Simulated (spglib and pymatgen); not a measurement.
Space group P2₁/c (No. 14); a = 6.4511 Å, b = 6.8970 Å, c = 19.2548 Å, α = γ = 90.00°, β = 91.53°

| atom | site | symmetry | x | y | z |
|---|---|---|---|---|---|
| Na | 4e | 1 | 0.7063 | 0.1906 | 0.2535 |
| Nb | 4e | 1 | 0.2416 | 0.2850 | 0.3847 |
| Cl | 4e | 1 | 0.1150 | 0.3213 | 0.2618 |
| Cl | 4e | 1 | 0.0517 | 0.6027 | 0.0938 |
| Cl | 4e | 1 | 0.5813 | 0.4954 | 0.1567 |
| Cl | 4e | 1 | 0.3925 | 0.2459 | 0.4929 |
| Cl | 4e | 1 | 0.5432 | 0.4650 | 0.3449 |
| Cl | 4e | 1 | 0.0854 | 0.5786 | 0.4096 |

Expand the sites to the full conventional cell.

32 atoms, in fractional coordinates:

```
atom       x       y       z
----  ------  ------  ------
Na    0.2937  0.6906  0.2465
Na    0.2937  0.8094  0.7465
Na    0.7063  0.1906  0.2535
Na    0.7063  0.3094  0.7535
Nb    0.2416  0.2150  0.8847
Nb    0.2416  0.2850  0.3847
Nb    0.7584  0.7150  0.6153
Nb    0.7584  0.7850  0.1153
Cl    0.1150  0.1787  0.7618
Cl    0.1150  0.3213  0.2618
Cl    0.8850  0.6787  0.7382
Cl    0.8850  0.8213  0.2382
Cl    0.0517  0.6027  0.0938
Cl    0.0517  0.8973  0.5938
Cl    0.9483  0.1027  0.4062
Cl    0.9483  0.3973  0.9062
Cl    0.4187  0.5046  0.8433
Cl    0.4187  0.9954  0.3433
Cl    0.5813  0.0046  0.6567
Cl    0.5813  0.4954  0.1567
Cl    0.3925  0.2459  0.4929
Cl    0.3925  0.2541  0.9929
Cl    0.6075  0.7459  0.0071
Cl    0.6075  0.7541  0.5071
Cl    0.4568  0.5350  0.6551
Cl    0.4568  0.9650  0.1551
Cl    0.5432  0.0350  0.8449
Cl    0.5432  0.4650  0.3449
Cl    0.0854  0.5786  0.4096
Cl    0.0854  0.9214  0.9096
Cl    0.9146  0.0786  0.0904
Cl    0.9146  0.4214  0.5904
```

Coordinates from mp-28178 of the Materials Project (computed, not measured). By spglib and pymatgen, symprec 0.01 Å.
